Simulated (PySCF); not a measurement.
Gas-phase reaction: H3SiOH + SiO ⇌ 2 H2SiO

Energies from PySCF, thermal terms from the rigid-rotor harmonic-oscillator model, ideal gas at 1 bar. † marks an energy on the PBE0/def2-TZVP geometry and frequencies; other levels use their own. CCSD(T) freezes the core. 6-31G* has spherical d functions here. All species are closed-shell singlets. B3LYP is the form with VWN-RPA correlation. H3SiOH, H2SiO: computed as isolated molecules; such fragments, hydroxides, amides, oligomers or adducts are transient or little studied in the gas. CCSD(T) isn't extrapolated to the basis-set limit; its ΔH°(298 K) is 196.2 kJ in def2-SVP and 181.8 kJ in def2-TZVPP. The harmonic model lacks anharmonicity and excited electronic states, which grow with temperature; levels with a mode under 35 cm⁻¹ are left out. Internal rotation in H3SiOH is treated as a harmonic vibration of one conformer, which makes the entropy rough. Warning, large T1 diagnostic: H2SiO, SiO (CCSD(T)/def2-SVP†, CCSD(T)/def2-TZVPP†).

ΔH° and ΔS° at 298 K: B3LYP/def2-TZVP† 167 kJ, 1 J/K; CCSD(T)/def2-SVP† 196 kJ, 1 J/K; CCSD(T)/def2-TZVPP† 182 kJ, 1 J/K; HF/6-31G* 201 kJ, 0 J/K; HF/def2-TZVP† 196 kJ, 1 J/K; PBE/def2-TZVP† 157 kJ, 1 J/K.

With the heat capacities included, give log10 K (1 bar) at 500, 1200, 1400, 1800, 2000 K from B3LYP/def2-TZVP†, CCSD(T)/def2-SVP†, CCSD(T)/def2-TZVPP†, HF/6-31G*, HF/def2-TZVP†, PBE/def2-TZVP†.


```csv
T (K),B3LYP/def2-TZVP†,CCSD(T)/def2-SVP†,CCSD(T)/def2-TZVPP†,HF/6-31G*,HF/def2-TZVP†,PBE/def2-TZVP†
500,-17.4,-20.5,-19.0,-21.1,-20.5,-16.3
1200,-7.3,-8.6,-8.0,-8.9,-8.6,-6.9
1400,-6.3,-7.4,-6.8,-7.6,-7.4,-5.9
1800,-4.9,-5.8,-5.3,-6.0,-5.8,-4.6
2000,-4.4,-5.2,-4.8,-5.4,-5.2,-4.2
```
